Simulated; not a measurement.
Eight cases of atomisation energy with Al to Br (electronic energies, kJ/mol), geometries: B3LYP-D3(BJ)/def2-TZVP. Functionals by the program in def2-TZVPD; columns hold the difference against the high level (AFQMC by cisd_afqmc): A = CCSD(T)/CBS(cc-pV(Q+d)Z,cc-pV(5+d)Z) + [CCSDT(Q) - CCSD(T)]/cc-pV(D+d)Z + core + X2C; B = CCSD(T)/CBS(cc-pV(T+d)Z,cc-pV(Q+d)Z) + [CCSDT(Q) - CCSD(T)]/cc-pV(D+d)Z + core + X2C; C = CCSD(T)/CBS(cc-pV(T+d)Z,cc-pV(Q+d)Z) + [CCSDT(Q) - CCSD(T)]/cc-pV(T+d)Z + core + X2C; D = CCSD(T)/CBS(cc-pVQZ,cc-pV5Z) + [CCSDT(Q) - CCSD(T)]/cc-pVDZ; E = CCSD(T)/CBS(def2-TZVPP,def2-QZVPP) + [CCSDT(Q) - CCSD(T)]/def2-QZVPP + [CCSDTQ - CCSDT(Q)]/def2-SVP; F = CCSD(T)/CBS(def2-TZVPP,def2-QZVPP) + [CCSDT(Q) - CCSD(T)]/def2-SVP. The cases were drawn at random from those of this class that have a high level and all functionals, leaving out states under which another spin lies or may lie. Left out are anions, K, Ca, elements past Kr, ionisation of Li, Na and Mg, pi-pi* triplets of linear molecules and other triplets made from a closed-shell parent. Runs that doubt their state, and full CI more than 15 mEh from coupled cluster, are set aside; a case stays where another high level and all functionals remain. AFQMC serves as high level only in triple zeta or larger, with a steady walk, a bar under 0.8 kcal/mol and agreement with other high levels or trials where they ran; where none ran, an unstable determinant or (outside 3d species) a high T1 diagnostic also bars it, so strongly correlated cases are thinned. No case was kept or dropped by the size of a functional's miss. Each difference is the functional minus the high level; affinities count positive where energy is released, gaps as the second state minus the first. Open shells are spin-unrestricted; no spin-orbit coupling. Cores are frozen in correlated methods (noble-gas shells, and filled d and f shells in the p block). Rows without X2C or -DK are non-relativistic. CBS(X,Y): correlation extrapolated as X^-3, Hartree-Fock from the larger set (Q,5: extrapolated as (X+1)exp(-9√X)). A bracket is a step between two methods taken in the basis named. The functionals are non-relativistic, so their misses hold any scalar relativity. Double hybrids freeze cores in their MP2 part. '+ core + X2C': CCSD(T) terms for core correlation (cc-pwCVTZ, 1s frozen past Ne) and scalar relativity (cc-pVTZ-DK). Where a partner has so few electrons that a lower coupled-cluster level is exact, that level stands in. Spin-orbit terms, left out, reach several kcal/mol for Br and I, and more for heavier atoms. The T1 diagnostic of GeS ([S]=[Ge], singlet) reaches 0.029 in the sets run.

| case | level | value | PBE | B2PLYP | r2SCAN |
|---|---|---|---|---|---|
| CHBrF2 (bromo(difluoro)methane, SMILES BrC(F)F) | D | 1687.4 | 81.8 | -26.9 | 17.8 |
| C3H8S (methylsulfanylethane, SMILES S(CC)C) | B | 4459.0 | 36.5 | -77.4 | -12.8 |
| GeS (SMILES [Ge]=[S]) | E | 555.5 | 24.6 | -6.5 | 7.1 |
| Si2H4F2 (difluoro(silyl)silane, SMILES F[SiH](F)[SiH3]) | B | 2739.4 | -48.7 | -58.3 | -24.0 |
| GeSi (SMILES [Ge]=[Si], triplet) | E | 295.6 | 30.4 | -5.6 | 18.5 |
| BHSCl2 (SMILES SB(Cl)Cl) | A | 1676.8 | 40.6 | -36.5 | 27.2 |
| CBr2Cl2 (dibromo(dichloro)methane, SMILES ClC(Br)(Cl)Br) | F | 1209.0 | 81.3 | -44.6 | 24.0 |
| Al2H6 (SMILES [AlH3].[AlH3]) | C | 1943.6 | -81.4 | -45.6 | -3.7 |

Over these rows, PBE: mean +20.6, mean absolute 53.2, median absolute 44.7, largest +81.8; B2PLYP: mean -37.7, mean absolute 37.7, median absolute 40.5, largest -77.4; r2SCAN: mean +6.8, mean absolute 16.9, median absolute 18.1, largest +27.2 kJ/mol. PBE lies above in 6 and below in 2 of the eight.
